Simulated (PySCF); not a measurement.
Gas-phase reaction: SnH2F2 + 2 HF = SnF4 + 4 H

Energies from PySCF, thermal terms from the rigid-rotor harmonic-oscillator model, ideal gas at 1 bar. † marks an energy on the PBE0/def2-TZVP geometry and frequencies. MP2 and CCSD(T) freeze the core. Open shells (unrestricted): H (multiplicity 2); the rest are closed-shell singlets. B3LYP is the form with VWN-RPA correlation. Sn: scalar-relativistic def2 core potential, no spin-orbit coupling. SnH2F2: computed as isolated molecules; such fragments, hydroxides, amides, oligomers or adducts are transient or little studied in the gas. MP2 isn't extrapolated to the basis-set limit; its ΔH°(298 K) is 717.1 kJ in def2-SVP and 775.6 kJ in def2-TZVPP. CCSD(T) isn't extrapolated to the basis-set limit; its ΔH°(298 K) is 778.0 kJ in def2-SVP and 822.5 kJ in def2-TZVPP. The harmonic model lacks anharmonicity and excited electronic states, which grow with temperature; levels with a mode under 35 cm⁻¹ are left out.

ΔH° and ΔS° at 298 K: B3LYP/def2-TZVP† 818 kJ, 144 J/K; BLYP/def2-TZVP† 796 kJ, 144 J/K; CCSD(T)/def2-SVP† 778 kJ, 144 J/K; HF/def2-TZVP† 610 kJ, 144 J/K; MP2/def2-TZVPP† 776 kJ, 144 J/K; PBE0/def2-QZVP† 794 kJ, 144 J/K.

Task: With the heat capacities included, give log10 K (1 bar) at 500, 600, 1600, 1800, 2500 K from B3LYP/def2-TZVP†, BLYP/def2-TZVP†, CCSD(T)/def2-SVP†, HF/def2-TZVP†, MP2/def2-TZVPP†, PBE0/def2-QZVP†.

Result: 
```csv
T (K),B3LYP/def2-TZVP†,BLYP/def2-TZVP†,CCSD(T)/def2-SVP†,HF/def2-TZVP†,MP2/def2-TZVPP†,PBE0/def2-QZVP†
500,-77.6,-75.3,-73.5,-55.9,-73.2,-75.1
600,-63.2,-61.3,-59.8,-45.1,-59.6,-61.1
1600,-17.4,-16.7,-16.1,-10.6,-16.0,-16.6
1800,-14.3,-13.7,-13.1,-8.3,-13.1,-13.6
2500,-7.2,-6.8,-6.4,-2.9,-6.3,-6.7
```
